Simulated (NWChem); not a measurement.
A series in which one site is exchanged, each optimised at PBE0/def2-SVP with NWChem, gas phase unless a solvent is named. All stand in one matching conformer (torsions within 35°), which need not be the lowest. This build's default masses of Se (78.918 u) and Br (79.917 u) are each other's, which moves their modes by up to 0.6 %.

A: FC1=CC[C@H]1F (C$_{4}$H$_{4}$F$_{2}$; site = F)
B: C1C=C[C@@H]1F (C4H5F; site = H)
C: ClC1[C@H](F)CC=1 (C₄H₄ClF; site = Cl)
D: F[C@@H]1CC=C1Br (C$_{4}$H$_{4}$BrF; site = Br)

| quantity | A | B | C | D |
|---|---|---|---|---|
| orbital gap (eV), PBE0/def2-SVP | ___ | 7.67 | 7.10 | 6.90 |
| highest harmonic frequency (cm⁻¹), PBE0/def2-SVP | ___ | 3247 | 3253 | 3252 |
| vertical ionisation energy, ΔSCF, PBE/def2-SVP (eV) | ___ | 9.86 | 9.34 | 9.16 |
| vertical ionisation energy, ΔSCF, B3LYP/def2-SVP (eV) | ___ | 10.00 | 9.51 | 9.34 |
| lowest singlet excitation, B3LYP/def2-SVPD, TDA (eV) | ___ | 7.01 | 6.52 | 5.95 |

Q: Complete the blanks.

A: 
- orbital gap (eV), PBE0/def2-SVP, A: 7.64
- highest harmonic frequency (cm⁻¹), PBE0/def2-SVP, A: 3262
- vertical ionisation energy, ΔSCF, PBE/def2-SVP (eV), A: 9.69
- vertical ionisation energy, ΔSCF, B3LYP/def2-SVP (eV), A: 9.89
- lowest singlet excitation, B3LYP/def2-SVPD, TDA (eV), A: 6.93
